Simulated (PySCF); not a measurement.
Input file for PySCF: R-MP2/6-31G* on AsH3 (SMILES [AsH3]).

```python
from pyscf import gto, scf, dft, mp
from pyscf.data.elements import chemcore

mol = gto.M(
    atom='''
    As   -0.10621519   -0.08051522    3.70933578
    H     1.11668195    0.82182637    3.79745394
    H     0.74931728   -1.33243213    3.57444201
    H    -0.18589120   -0.22425669    5.22903640
    ''',
    basis='6-31g*',
    cart=True,
    charge=0, spin=0, verbose=3, max_memory=1800)
mf = scf.RHF(mol)
mf.conv_tol = 1e-8
mf.max_cycle = 100
mf.kernel()
if not mf.converged:
    mf = mf.newton().run(mf.mo_coeff, mf.mo_occ)
pt = mp.MP2(mf, frozen=chemcore(mol)).run()
```

Output:

```
converged SCF energy = -2235.62977043042
E(RMP2) = -2235.89344129227  E_corr = -0.26367086185022
E(SCS-RMP2) = -2235.87888046628  E_corr = -0.249110035863987
```

Self-consistency was reached.

Cost: around 0.5 core-seconds (rough).
